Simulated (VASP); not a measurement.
## KP2Ru2: how cutoff and mesh change the relaxed cell

How far does the relaxed cell of KP2Ru2 depend on cutoff and k mesh? The starting structure is a computed structure from the Materials Project. The first relaxation on each setting starts from this cell expanded by 3 % in volume.

Method: Kohn-Sham DFT with plane waves and PAW; PBEsol, in VASP 6.6.1.

### Step 1. Starting point

It takes space group I4/mmm (No. 139, tetragonal). Conventional cell: a = 4.023 Å, b = 4.023 Å, c = 12.494 Å, α = 90.00°, β = 90.00°, γ = 90.00°. Nearest to Ru lie 4 P at 2.30 Å and 4 Ru at 2.84 Å and 4 K at 3.72 Å. K has 8 P at 3.49 Å and 8 Ru at 3.72 Å nearest. Nearest to P lie 4 Ru at 2.30 Å and 4 K at 3.49 Å. Farther neighbours are not listed.

As a file:

```xyz
5
Lattice="-4.0231 0.0000 0.0000 0.0000 4.0231 0.0000 2.0115 -2.0115 -6.2468" Properties=species:S:1:pos:R:3 pbc="T T T"
Ru    0.0000    2.0115   -3.1234
Ru   -2.0115    0.0000   -3.1234
K     0.0000    0.0000    0.0000
P     0.0000    0.0000   -4.2318
P    -2.0115    2.0115   -2.0149
```

### Step 2. Reference relaxation

This run starts from the cell of an earlier relaxation, which isn't shown; the restart sets up the plane waves anew.

INCAR

```
SYSTEM = KP2Ru2
PREC = Accurate
ENCUT = 450
EDIFF = 1E-06
NELM = 100
ISMEAR = 1
SIGMA = 0.15
LREAL = .FALSE.
ALGO = Normal
GGA = PS
NBANDS = 29
LASPH = .TRUE.
LORBIT = 11
LWAVE = .FALSE.
LCHARG = .FALSE.
KPAR = 8
IBRION = 2
NSW = 50
ISIF = 3
EDIFFG = -0.006
```

POSCAR

```
KP2Ru2
1.0
   -4.0015852848      0.0000000000      0.0000000000
    0.0000000000      4.0015852848      0.0000000000
    2.0007926425     -2.0007926425     -6.0840134023
Ru K P
2 1 2
Direct
    0.2500000000      0.7500000000      0.5000000000
    0.7500000000      0.2500000000      0.5000000000
    0.0000000000      0.0000000000      0.0000000000
    0.3420459497      0.3420459497      0.6840918995
    0.6579540503      0.6579540503      0.3159081005
```

KPOINTS

```
Automatic mesh
0
Gamma
8 8 8
0 0 0
```

PAW data sets: Ru_pv, K_sv and P (PBE family, release 64).

On the command line:

```console
> mpirun -np 8 vasp_std
```

What it wrote:

```text
[banner, memory and clock lines left out]
running    8 mpi-ranks, on    1 nodes
 distrk:  each k-point on    1 cores,    8 groups
 distr:  one band on    1 cores,    1 groups

 POSCAR found type information on POSCAR RuK P
 POSCAR found :  3 types and       5 ions
|                                                                             |
|           W    W    AA    RRRRR   N    N  II  N    N   GGGG   !!!           |
|           W    W   A  A   R    R  NN   N  II  NN   N  G    G  !!!           |
|           W    W  A    A  R    R  N N  N  II  N N  N  G       !!!           |
|           W WW W  AAAAAA  RRRRR   N  N N  II  N  N N  G  GGG   !            |
|           WW  WW  A    A  R   R   N   NN  II  N   NN  G    G                |
|           W    W  A    A  R    R  N    N  II  N    N   GGGG   !!!           |
|                                                                             |
|     For optimal performance we recommend to set                             |
|       NCORE = 2 up to number-of-cores-per-socket                            |
|     NCORE specifies how many cores store one orbital (NPAR=cpu/NCORE).      |
|     This setting can greatly improve the performance of VASP for DFT.       |
|     The default, NCORE=1 might be grossly inefficient on modern             |
|     multi-core architectures or massively parallel machines. Do your        |
|     Unfortunately you need to use the default for GW and RPA                |
|     calculations (for HF NCORE is supported but not extensively tested      |
|     yet).                                                                   |
|                                                                             |

|                                                                             |
|               ----> ADVICE to this user running VASP <----                  |
|                                                                             |
|     You enforced a specific xc type in the INCAR file but a different       |
|     [... a line on the potential file left out ...]
|     I HOPE YOU KNOW WHAT YOU ARE DOING!                                     |
|                                                                             |

 LDA part: xc-table for (Slater+PW92), standard interpolation
 POSCAR, INCAR and KPOINTS ok, starting setup
 FFT: planning ... GRIDC
 FFT: planning ... GRID_SOFT
 FFT: planning ... GRID
 WAVECAR not read
 entering main loop
       N       E                     dE             d eps       ncg     rms          rms(c)
DAV:   1     0.392558465076E+03    0.39256E+03   -0.24098E+04  3718   0.140E+03
DAV:   2    -0.180528042979E+02   -0.41061E+03   -0.39527E+03  3765   0.414E+02
DAV:   3    -0.372564205569E+02   -0.19204E+02   -0.18562E+02  4606   0.828E+01
DAV:   4    -0.377671989846E+02   -0.51078E+00   -0.50896E+00  4868   0.116E+01
DAV:   5    -0.377839280287E+02   -0.16729E-01   -0.16720E-01  4558   0.185E+00    0.248E+01
DAV:   6    -0.365646735884E+02    0.12193E+01   -0.90292E+00  3885   0.203E+01    0.714E+00
DAV:   7    -0.362336549924E+02    0.33102E+00   -0.27475E+00  3829   0.112E+01    0.699E+00
DAV:   8    -0.361045277856E+02    0.12913E+00   -0.43647E-01  4061   0.470E+00    0.148E+00
DAV:   9    -0.361023215696E+02    0.22062E-02   -0.53360E-02  4976   0.119E+00    0.516E-01
DAV:  10    -0.361012393397E+02    0.10822E-02   -0.86150E-03  3983   0.571E-01    0.118E-01
DAV:  11    -0.361012588031E+02   -0.19463E-04   -0.43931E-04  4879   0.127E-01    0.478E-02
DAV:  12    -0.361012964691E+02   -0.37666E-04   -0.56827E-05  4367   0.408E-02    0.166E-02
DAV:  13    -0.361012998813E+02   -0.34123E-05   -0.72505E-06  4072   0.149E-02    0.744E-03
DAV:  14    -0.361013003697E+02   -0.48837E-06   -0.15081E-06  2742   0.625E-03
   1 F= -.36101300E+02 E0= -.36101228E+02  d E =-.361013E+02
 curvature:   0.00 expect dE= 0.000E+00 dE for cont linesearch  0.000E+00
 trial: gam= 0.00000 g(F)=  0.312E-06 g(S)=  0.126E-04 ort = 0.000E+00 (trialstep = 0.100E+01)
 search vector abs. value=  0.129E-04
 reached required accuracy - stopping structural energy minimisation
```

Elapsed: 10 s, on 8 MPI ranks of Intel Xeon 6975P-C (Granite Rapids), shared host; peak memory 2.2 GiB.

Lines that name or quote the potential files are left out of all logs, and their timing lines are given in words.

Parts of OUTCAR (step 2):

```text
ion  position               nearest neighbor table
   1  0.250  0.750  0.500-   4 2.29   5 2.29   5 2.29   4 2.29   2 2.83   2 2.83   2 2.83   2 2.83

  LATTYP: Found a body centered tetragonal cell.
 ALAT       =     4.0015852848
 C/A-ratio  =     3.0408015670

 Subroutine GETGRP returns: Found 16 space group operations
 (whereof 16 operations were pure point group operations)

The static configuration has the point symmetry D_4h.

 Found     59 irreducible k-points:

   k-points           NKPTS =     59   k-points in BZ     NKDIM =     59   number of bands    NBANDS=     29

   dimension x,y,z NGX =    28 NGY =   28 NGZ =   48
   dimension x,y,z NGXF=    56 NGYF=   56 NGZF=   96

   ENCUT  =  450.0 eV  33.07 Ry    5.75 a.u.   6.92  6.92 11.61*2*pi/ulx,y,z

   NELECT =      47.0000    total number of electrons

 k-points in reciprocal lattice and weights: Automatic mesh
   0.00000000  0.00000000  0.00000000       0.002
   0.12500000  0.00000000  0.00000000       0.016
   0.25000000  0.00000000  0.00000000       0.016
   0.37500000  0.00000000  0.00000000       0.016
   0.50000000  0.00000000  0.00000000       0.008
   0.12500000  0.12500000  0.00000000       0.016
   0.25000000  0.12500000  0.00000000       0.031
   0.37500000  0.12500000  0.00000000       0.031
   0.50000000  0.12500000  0.00000000       0.031
[...]
0.12500000  0.12500000  0.37500000       0.008
   0.00000000  0.00000000  0.50000000       0.002

 average (electrostatic) potential at core
       1 -73.2144       2 -73.2144       3 -31.2179       4 -82.5581       5 -82.5581

 E-fermi :   5.9050

 k-point     1 :       0.0000    0.0000    0.0000
  band No.  band energies     occupation
    ...
     18       2.9407      2.00000
     19       2.9407      2.00000
     20       5.0624      2.00000
     21       5.7316      2.06932
     22       5.9007      1.04816
     23       6.5277     -0.00000
     24       6.5277     -0.00000
     25       7.5453     -0.00000
     26       9.0582      0.00000
     27       9.6490      0.00000
    ...

 k-point     2 :       0.1250    0.0000    0.0000
  band No.  band energies     occupation
    ...
     18       2.8162      2.00000
     19       2.8906      2.00000
     20       4.9596      2.00000
     21       5.4962      2.00080
     22       5.8952      1.11085
     23       6.1248     -0.05835
     24       6.1596     -0.03734
     25       7.7938     -0.00000
     26       8.8122     -0.00000
     27       9.4836      0.00000
    ...

 k-point     3 :       0.2500    0.0000    0.0000
  band No.  band energies     occupation
    ...
     20       4.6652      2.00000
     21       4.8761      2.00000
     22       5.4158      2.00004
     23       5.4184      2.00004
     24       5.9083      0.96249
     25       8.2306     -0.00000
     26       8.2659     -0.00000
     27       9.5752      0.00000
     28       9.6282      0.00000
     29      10.2843      0.00000

  Total       -0.0220780     -0.0220780     -0.0182176      0.0000000     -0.0000000      0.0000000
  in kB       -0.3630922     -0.3630922     -0.2996046      0.0000000     -0.0000000      0.0000000
  external PRESSURE =      -0.3419296 kB  Pullay stress =       0.0000000 kB

  energy-cutoff  :      450.00
  volume of cell :       97.42
      direct lattice vectors                 reciprocal lattice vectors
    -4.001585285  0.000000000  0.000000000    -0.249900959  0.000000000 -0.082182593
     0.000000000  4.001585285  0.000000000     0.000000000  0.249900959 -0.082182593
     2.000792642 -2.000792642 -6.084013402     0.000000000  0.000000000 -0.164365187

 POSITION                                       TOTAL-FORCE (eV/Angst)
 -----------------------------------------------------------------------------------
      0.00000      2.00079     -3.04201         0.000000      0.000000      0.000000
     -2.00079     -0.00000     -3.04201        -0.000000     -0.000000      0.000000
      0.00000      0.00000      0.00000        -0.000000      0.000000      0.000000
      0.00000     -0.00000     -4.16202         0.000000     -0.000000     -0.001797
     -2.00079      2.00079     -1.92199        -0.000000      0.000000      0.001797
 -----------------------------------------------------------------------------------
    total drift:                               -0.000000      0.000000     -0.000000

  FREE ENERGIE OF THE ION-ELECTRON SYSTEM (eV)
  ---------------------------------------------------
  free  energy   TOTEN  =       -36.1013003697 eV

  energy  without entropy=      -36.1010824693  energy(sigma->0) =      -36.10122774

 reached required accuracy - stopping structural energy minimisation

 total charge
# of ion       s       p       d       tot
------------------------------------------
    1        0.350   6.288   6.249  12.887
    2        0.350   6.288   6.249  12.887
    3        1.959   5.564   0.039   7.563
    4        1.035   1.446   0.000   2.481
    5        1.035   1.446   0.000   2.481
--------------------------------------------------
tot          4.729  21.031  12.537  38.297

[... 3 further parts left out ...]
```

This run has no spin polarisation. Its electron count is odd, so without a moment it is a metal by construction. The PAW data sets were made with PBE, which is usual practice but a small mismatch for other functionals. The run keeps the 16 symmetry operations of its start, so it cannot find a distortion of lower symmetry.

The reference relaxation ends at 19.484 Å³ an atom.

### Step 3. Relaxation with a cutoff of 260 eV

Against step 2 the input has ENCUT = 260. This run starts from the cell of an earlier relaxation, which isn't shown; the restart sets up the plane waves anew.

Changes to INCAR since step 2:

```diff
@@ -2,3 +2,3 @@
 PREC = Accurate
-ENCUT = 450
+ENCUT = 260
 EDIFF = 1E-06
```

POSCAR

```
KP2Ru2
1.0
   -3.9949784369      0.0000000000      0.0000000000
    0.0000000000      3.9949784369      0.0000000000
    1.9974892185     -1.9974892185     -6.0274434066
Ru K P
2 1 2
Direct
    0.2500000000      0.7500000000      0.5000000000
    0.7500000000      0.2500000000      0.5000000000
    0.0000000000      0.0000000000      0.0000000000
    0.3431806938      0.3431806938      0.6863613877
    0.6568193062      0.6568193062      0.3136386123
```

KPOINTS is that of step 2.

On the command line:

```console
> mpirun -np 8 vasp_std
```

What it wrote:

```text
[banner, memory and clock lines left out]
running    8 mpi-ranks, on    1 nodes
[...]
[... a notice as in an earlier step ...]

 [... a notice as in an earlier step ...]

 LDA part: xc-table for (Slater+PW92), standard interpolation
 POSCAR, INCAR and KPOINTS ok, starting setup
[...]
entering main loop
       N       E                     dE             d eps       ncg     rms          rms(c)
DAV:   1     0.262443695683E+03    0.26244E+03   -0.18510E+04  4150   0.930E+02
DAV:   2    -0.256680672526E+02   -0.28811E+03   -0.27747E+03  4055   0.321E+02
DAV:   3    -0.374117467373E+02   -0.11744E+02   -0.11455E+02  4677   0.612E+01
DAV:   4    -0.377303003571E+02   -0.31855E+00   -0.31739E+00  4951   0.833E+00
[...]
DAV:  12    -0.360795704255E+02   -0.35575E-04   -0.58233E-05  4339   0.406E-02    0.163E-02
DAV:  13    -0.360795721967E+02   -0.17712E-05   -0.62741E-06  4133   0.136E-02    0.741E-03
DAV:  14    -0.360795725334E+02   -0.33665E-06   -0.12536E-06  2619   0.570E-03
   1 F= -.36079573E+02 E0= -.36079542E+02  d E =-.360796E+02
[... from here on, the cycles between the ionic steps are left out ...]
   2 F= -.36079224E+02 E0= -.36079347E+02  d E =0.348318E-03
   3 F= -.36080500E+02 E0= -.36080540E+02  d E =-.927614E-03
   4 F= -.36081516E+02 E0= -.36081604E+02  d E =-.101586E-02
   5 F= -.36082617E+02 E0= -.36082864E+02  d E =-.211654E-02
   6 F= -.36082617E+02 E0= -.36082873E+02  d E =-.211696E-02
   7 F= -.36082610E+02 E0= -.36082846E+02  d E =0.699153E-05
   8 F= -.36082627E+02 E0= -.36082873E+02  d E =-.959540E-05
   9 F= -.36082625E+02 E0= -.36082876E+02  d E =-.838791E-05
  10 F= -.36082626E+02 E0= -.36082872E+02  d E =-.840137E-05
  11 F= -.36082625E+02 E0= -.36082874E+02  d E =-.829327E-05
  12 F= -.36082629E+02 E0= -.36082833E+02  d E =-.405403E-05
 trial-energy change:   -0.000004  1 .order   -0.000005   -0.000013    0.000003
 step:   0.9724(harm=  0.9724)  dis= 0.00058  next Energy=   -36.082631 (dE=-0.538E-05)
 reached required accuracy - stopping structural energy minimisation
```

Run time: 27 s. Hardware: 8 MPI ranks; peak memory 1.8 GiB; 3.4 min of CPU time.

From OUTCAR (step 3):

```text
  Total        0.0005946      0.0005946      0.0043055      0.0000000      0.0000000     -0.0000000
  in kB        0.0100399      0.0100399      0.0727002      0.0000000      0.0000000     -0.0000000
  external PRESSURE =       0.0309267 kB  Pullay stress =       0.0000000 kB

 POSITION                                       TOTAL-FORCE (eV/Angst)
 -----------------------------------------------------------------------------------
      0.00000      1.99558     -2.97828         0.000000     -0.000000      0.000000
     -1.99558     -0.00000     -2.97828        -0.000000      0.000000     -0.000000
     -0.00000      0.00000     -0.00000        -0.000000      0.000000      0.000000
      0.00000     -0.00000     -4.10380        -0.000000      0.000000      0.002754
     -1.99558      1.99558     -1.85277         0.000000     -0.000000     -0.002754
 -----------------------------------------------------------------------------------
    total drift:                               -0.000000      0.000000     -0.000000

  FREE ENERGIE OF THE ION-ELECTRON SYSTEM (eV)
  ---------------------------------------------------
  free  energy   TOTEN  =       -36.0826294584 eV

  energy  without entropy=      -36.0832415095  energy(sigma->0) =      -36.08283348

[... 2 parts as in an earlier step ...]

[... 2 further parts left out ...]
[key lines of the parts left out:]
E-fermi :   6.1341
```

Logs of long relaxations may skip ionic steps without a mark.

With a cutoff of 260 eV the cell ends at 18.977 Å³ an atom, -2.60 % from the reference, a by -0.3 % and c by -2.1 %, and since the restart alone still moved it by -1.4 % it may not have settled.

### Step 4. Relaxation with a 4×4×4 mesh

Against step 2 the input has a 4×4×4 mesh. This run starts from the cell of an earlier relaxation, which isn't shown; the restart sets up the plane waves anew.

Changes to INCAR since step 3:

```diff
@@ -2,3 +2,3 @@
 PREC = Accurate
-ENCUT = 260
+ENCUT = 450
 EDIFF = 1E-06
```

POSCAR

```
KP2Ru2
1.0
   -4.0167722395      0.0000000000      0.0000000000
    0.0000000000      4.0167722395      0.0000000000
    2.0083861198     -2.0083861198     -6.1145300552
Ru K P
2 1 2
Direct
    0.2500000000      0.7500000000      0.5000000000
    0.7500000000      0.2500000000      0.5000000000
    0.0000000000      0.0000000000      0.0000000000
    0.3391948287      0.3391948287      0.6783896575
    0.6608051713      0.6608051713      0.3216103425
```

KPOINTS

```
Automatic mesh
0
Gamma
4 4 4
0 0 0
```

On the command line:

```console
> mpirun -np 8 vasp_std
```

What it wrote:

```text
[... set-up lines as in an earlier step ...]
 entering main loop
       N       E                     dE             d eps       ncg     rms          rms(c)
DAV:   1     0.385982815900E+03    0.38598E+03   -0.24218E+04   818   0.139E+03
DAV:   2    -0.190046082964E+02   -0.40499E+03   -0.38914E+03   822   0.413E+02
DAV:   3    -0.373171541450E+02   -0.18313E+02   -0.17851E+02  1042   0.809E+01
DAV:   4    -0.378334013098E+02   -0.51625E+00   -0.51320E+00  1067   0.108E+01
[...]
DAV:  12    -0.361471727162E+02   -0.39334E-04   -0.58849E-05   966   0.403E-02    0.150E-02
DAV:  13    -0.361471760068E+02   -0.32907E-05   -0.86748E-06   959   0.151E-02    0.956E-03
DAV:  14    -0.361471763856E+02   -0.37880E-06   -0.11448E-06   600   0.546E-03
   1 F= -.36147176E+02 E0= -.36145819E+02  d E =-.361472E+02
[...]
reached required accuracy - stopping structural energy minimisation
```

Elapsed: 4.6 s, on 8 MPI ranks; peak memory 1.6 GiB.

OUTCAR, selected parts (step 4):

```text
  Total       -0.0248257     -0.0248257      0.0012059      0.0000000      0.0000000     -0.0000000
  in kB       -0.4031760     -0.4031760      0.0195837      0.0000000      0.0000000     -0.0000000
  external PRESSURE =      -0.2622561 kB  Pullay stress =       0.0000000 kB

 POSITION                                       TOTAL-FORCE (eV/Angst)
 -----------------------------------------------------------------------------------
      0.00000      2.00839     -3.05727         0.000000     -0.000000      0.000000
     -2.00839     -0.00000     -3.05727        -0.000000      0.000000      0.000000
      0.00000      0.00000      0.00000         0.000000      0.000000      0.000000
      0.00000     -0.00000     -4.14803         0.000000     -0.000000     -0.005228
     -2.00839      2.00839     -1.96650        -0.000000      0.000000      0.005228
 -----------------------------------------------------------------------------------
    total drift:                               -0.000000      0.000000     -0.000000

  FREE ENERGIE OF THE ION-ELECTRON SYSTEM (eV)
  ---------------------------------------------------
  free  energy   TOTEN  =       -36.1471763856 eV

  energy  without entropy=      -36.1431043479  energy(sigma->0) =      -36.14581904

[... 1 part as in an earlier step ...]

[... 3 further parts left out ...]
[key lines of the parts left out:]
E-fermi :   5.7881
```

With a 4×4×4 mesh the cell ends at 19.731 Å³ an atom, +1.27 % from the reference.

(Part 1 of 2 ends here.)

[Lines on the potential files, build, host, timing and source positions are cut from VASP's logs without a mark.]

[Logs are printed without paths, hosts, clocks, repeated set-up lines and the standing remarks that a program may print on its own settings, such as how far it seeks lower states.]

[Hosts, paths, dates, database ids (printed as entryN), source tags and the programs' standing remarks are cut or masked in the printed files.]
